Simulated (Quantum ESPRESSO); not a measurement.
Field gradients of CsKICl from a PBE PAW density (pw.x of a modified build of Quantum ESPRESSO, JTH datasets) with the all-electron reconstruction of Petrilli and co-workers, 25 Ha, k-mesh 5×5×3 through Γ:

```xyz
4
Lattice="4.9911 0.0000 0.0000 0.0000 4.9911 0.0000 0.0000 0.0000 7.5094" Properties=species:S:1:pos:R:3 pbc="T T T"
K      0.0000     0.0000     0.0000
Cs     2.4956     2.4956     3.7547
I      2.4956     2.4956     0.0000
Cl     0.0000     0.0000     3.7547
```
The cell comes from the Materials Project (a computed structure). It is CsKICl in P4/mmm; whether this form has been observed was not checked. Stability against distortions was not tested.

Vzz is the sum of three terms, each taken along its main axis: the smooth valence density, the ions (nucleus and frozen core) with the augmentation charges of all other spheres, and the all-electron minus smooth density in the atom's own sphere. The split hangs on the datasets.  Cores are frozen. Against all-electron runs on small test molecules, this scheme's |Vzz| missed by +10 % on K, −3 to −9 % on Cl. Cs, I had no test against all-electron runs. Spin–orbit coupling is left out, a limit on Cs, I.

```csv
site,smooth valence density,ions and other spheres,own sphere,Vzz (a.u.)
K (atom 1),0.020,-0.015,?,?
Cs (atom 2),0.026,-0.024,?,?
I (atom 3),0.007,-0.012,?,?
Cl (atom 4),0.044,-0.031,?,?
```

**Question.** Complete the blanks.

**Answer.** 
- K (atom 1), own sphere: 0.100
- K (atom 1), Vzz (a.u.): 0.106
- Cs (atom 2), own sphere: 0.213
- Cs (atom 2), Vzz (a.u.): 0.214
- I (atom 3), own sphere: -0.571
- I (atom 3), Vzz (a.u.): -0.576
- Cl (atom 4), own sphere: 0.145
- Cl (atom 4), Vzz (a.u.): 0.158
